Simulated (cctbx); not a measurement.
## Lattice, Laue class and space group of a new crystal

Cell: a = 5.8280 Å, b = 5.8280 Å, c = 6.9170 Å, α = 90.00°, β = 90.00°, γ = 120.00°. Expected content of the cell: W1 Ba3 Ni2 O9.

The data are simulated with cctbx, not measured: Mo Kα, λ = 0.71073 Å, to d = 0.84 Å, 95 % of the full sphere, strongest reflection 70000 counts, noise from counting, a 6 % proportional error and a noise floor of 2 counts (s.d.); no absorption.

Tests on the unmerged data give:

```text
1362 reflections to d = 0.841 A
centring   violations  <I/sigma> of those
    A        632 of   676     13.6
    B        634 of   679     13.7
    C        640 of   685     13.4
    I        629 of   675     13.7
    R        825 of   912     13.3
    F        953 of  1020     13.6
Laue class    unique    Rint  (classes that these axes allow; Friedel mates merged)
P -1              710   0.033
P 1 1 2/m         392   0.492
P -3              243   0.042
P -3 1 m          147   0.495
P -3 m 1          162   0.044
P 6/m             136   0.495
P 6/m m m         101   0.495
space group    extra absences  I>4sigma  <I/sigma>
P 3 2 1                 0          0         -  acentric
P 3 m 1                 0          0         -  acentric
P -3 m 1                0          0         -  centric
Wilson B = 0.45 A^2   <|E^2-1|> = 0.911 (0.968 centric, 0.736 acentric)   E^2>4: 2.5 %
shell (A)         n   <I/sigma>
 6.92 - 1.68     26     33.3
 1.68 - 1.33     24     30.0
 1.33 - 1.17     17     38.6
 1.17 - 1.06     21     39.0
 1.06 - 0.98     19     33.6
 0.98 - 0.93     19     39.0
 0.93 - 0.88     17     42.7
 0.88 - 0.84     19     37.9
```

**Question.** What are the lattice type, the Laue class and the likely space group?

Every centring test has many violations, so the lattice is primitive.

Rint stays low (0.033 to 0.044) up to P -3 m 1 and is 0.492 or more in the other classes.

3 settings pass the absence test. No glide or screw absences show, which leaves P 3 2 1, P 3 m 1 and P -3 m 1.

⟨|E²−1|⟩ = 0.911 leans to a centrosymmetric structure. The Wilson B of 0.45 Å² means U ≈ 0.0057 Å².

The true group is P-3m1 (no. 164), Laue class -3m, centrosymmetric. The tables only narrow the choice to the tied entries; cell content, site symmetry and trial solutions must settle it.

This is a model crystal, built by substitution and not relaxed, with assumed displacement parameters.

Measured cost: 0.45 s on 1 thread of Arm Neoverse N1, shared host (cctbx, space-group search, Ba3Ni2WO9).

[Logs are printed without paths, hosts, clocks, repeated set-up lines and the standing remarks that a program may print on its own settings, such as how far it seeks lower states.]
